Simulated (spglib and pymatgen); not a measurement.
Space group P-42₁c (No. 114); a = 4.319 Å, b = 4.319 Å, c = 5.757 Å, α = 90.00°, β = 90.00°, γ = 90.00°

```
atom  site  symmetry       x       y       z
----  ----  --------  ------  ------  ------
Na      2a      -4..  0.0000  0.0000  0.0000
B       2b      -4..  0.0000  0.0000  0.5000
H       8e         1  0.2305  0.0190  0.6216
```

The cell is strained by -3 % along [100]; perpendicular directions and fractional coordinates are kept.

### Question
What space group results, and how do the sites split?

### Answer
Orthorhombic, point group 222 (order 4, from 8), Pearson symbol oP12. Sites in one of the equivalent settings:

Space group P2₁2₁2 (No. 18); a = 4.1895 Å, b = 4.3191 Å, c = 5.7569 Å, α = β = γ = 90.00°

| atom | site | symmetry | x | y | z |
|---|---|---|---|---|---|
| Na | 2a | ..2 | 0.0000 | 0.0000 | 0.7500 |
| B | 2a | ..2 | 0.0000 | 0.0000 | 0.2500 |
| H | 4c | 1 | 0.2305 | 0.0190 | 0.3716 |
| H | 4c | 1 | 0.0190 | 0.7695 | 0.1284 |

Structure: Materials Project mp-1101862, relaxed with DFT. Worked out with spglib and pymatgen to 0.01 Å.
